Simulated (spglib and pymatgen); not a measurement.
SrNi$_{2}$P$_{2}$H$_{4}$O$_{10}$: a form to analyse

SrNi2P2H4O10: monoclinic, a = 9.0194 Å, b = 6.0999 Å, c = 7.4339 Å, α = 90.00°, β = 114.23°, γ = 90.00°.

Question: Compute d for (-2 3 2) and (231) and their interplanar angle.

Answer: d(-2 3 2) = 1.743 Å, d(231) = 1.685 Å, angle between normals 44.9°; both lie in the zone [-1 2 -4].

Question: Give the spacings of the planes (2 -1 0) and (3 -2 0) and the angle between them.

Answer: d(2 -1 0) = 3.410 Å, d(3 -2 0) = 2.039 Å, angle between normals 8.0°; both lie in the zone [0 0 -1].

Question: Compute d for (3 -2 -1) and (3 3 -1) and their interplanar angle.

Answer: d(3 -2 -1) = 2.141 Å, d(3 3 -1) = 1.684 Å, angle between normals 100.5°; both lie in the zone [103].

Coordinates from mp-863262 of the Materials Project (computed, not measured). Analysis: spglib and pymatgen, 0.01 Å.
